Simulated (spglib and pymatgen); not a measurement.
## HoMgPd: a form to analyse

HoMgPd: hexagonal, a = 7.3620 Å, b = 7.3620 Å, c = 4.0753 Å, α = 90.00°, β = 90.00°, γ = 120.00°.

Question: Compute d for (3 2 -2) and (133) and their interplanar angle.

Answer: d(3 2 -2) = 1.188 Å, d(133) = 1.077 Å, angle between normals 90.3°; both lie in the zone [12 -11 7].

Question: Give the spacings of the planes (3 -1 -1) and (122) and the angle between them.

Answer: d(3 -1 -1) = 2.074 Å, d(122) = 1.556 Å, angle between normals 96.4°; both lie in the zone [0 -1 1].

Question: Give the spacings of the planes (1 -2 2) and (1 2 -1) and the angle between them.

Answer: d(1 -2 2) = 1.783 Å, d(1 2 -1) = 2.074 Å, angle between normals 135.9°; both lie in the zone [-2 3 4].

Coordinates from mp-1205936 of the Materials Project (computed, not measured). Worked out with spglib and pymatgen to 0.01 Å.
